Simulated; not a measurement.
C2H4GeO, SMILES `[CH3][Ge][CH]=O` (excited triplet; C–Ge–C–O torsion 0°) (charge 0, multiplicity 3). This triplet is an excited state, 0.83 eV above the relaxed singlet at the level frozen-core CCSD(T)/cc-pVDZ // B3LYP-D3(BJ)/def2-TZVP.

Computed with r2SCAN0/cc-pVTZ // B3LYP-D3(BJ)/def2-TZVP.

Input for the program:
```yaml
crystal:
  periodic: [false, false, false]
  atoms:
    - { symbol: C, position_ang: [-1.392981, -0.149846, 0.042489] }
    - { symbol: Ge, position_ang: [0.123018, 0.827348, 0.902895] }
    - { symbol: C, position_ang: [1.806224, 0.234039, -0.01065] }
    - { symbol: O, position_ang: [1.699043, -0.579157, -0.899625] }
    - { symbol: H, position_ang: [-1.41888, 0.08106, -1.022819] }
    - { symbol: H, position_ang: [-2.331194, 0.154368, 0.503734] }
    - { symbol: H, position_ang: [-1.255904, -1.224008, 0.170147] }
    - { symbol: H, position_ang: [2.770675, 0.656195, 0.313828] }
basis:
  gaussian: { orbitals: cc-pVTZ }
hamiltonian:
  xc: r2scan0
magnetization:
  spin_polarized: true
  initial_magnetization: 2
```

Output:

```
Functional definition: r2SCAN0
1167 factors; their error is unknown
mean field evaluation 1: about -60690.5327 eV, gradient 4.7e1 eV
mean field evaluation 2: about -60644.4542 eV, gradient 1.0e2 eV
mean field evaluation 4: about -60700.3290 eV, gradient 1.1e1 eV
mean field evaluation 8: about -60700.8365 eV, gradient 4.0e-1 eV
mean field evaluation 16: about -60701.0507 eV, gradient 5.4e-3 eV
mean field evaluation 32: about -60701.0258 eV, gradient 9.4e-1 eV
mean field -60701.05065180 eV, -2230.7224668036 hartree, gradient 7.3e-5 eV, S^2 2.012927; 2 other end points of the search recorded, 0 dependent functions left out
reference -60701.05066198 eV, -2230.7224671779 hartree; 29, 27 occupied and 160, 162 virtual orbitals, 1167 factors
Total energy: -60701.05066198 eV, -2230.7224671779 hartree
```
